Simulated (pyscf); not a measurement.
Thermochemistry of product channels of `[GeH2][GeH3]` [doublet] on the doublet surface, in eV, from ωB97M-D3(BJ)/def2-TZVP energies (ideal gas, 1 atm, RRHO with modes under 100 cm⁻¹ raised to 100, one conformer, R ln 2 for rigid chiral ones). Structures and frequencies: ωB97X-D3(BJ)/def2-SVP in PySCF.

```csv
products,ΔE,ΔH(298 K),ΔG(900 K),ΔG(1200 K)
`[GeH]=[GeH2]` [doublet] + `[H][H]`,+1.27,+1.14,0.00,-0.38
`[GeH3]` [doublet] + `[GeH2]` [singlet],+2.03,+1.90,+0.69,+0.32
`[GeH][GeH3]` [singlet] + `[H]` [doublet],+2.76,+2.58,+1.55,+1.19
`[GeH2]=[GeH2]` + `[H]` [doublet],+2.91,+2.74,+1.86,+1.55
```

The channel to [HGe=GeH₂]• + H₂ turns favourable between 298 and 1200 K (ΔG from +0.78 eV to -0.38 eV).

These are energies of the channels, which say nothing of barriers. H₂Ge=GeH₂ may be a fragile minimum: a first optimisation, from another start, lost the drawn bonds. Elements up to Kr have no core potential and no relativistic terms here.
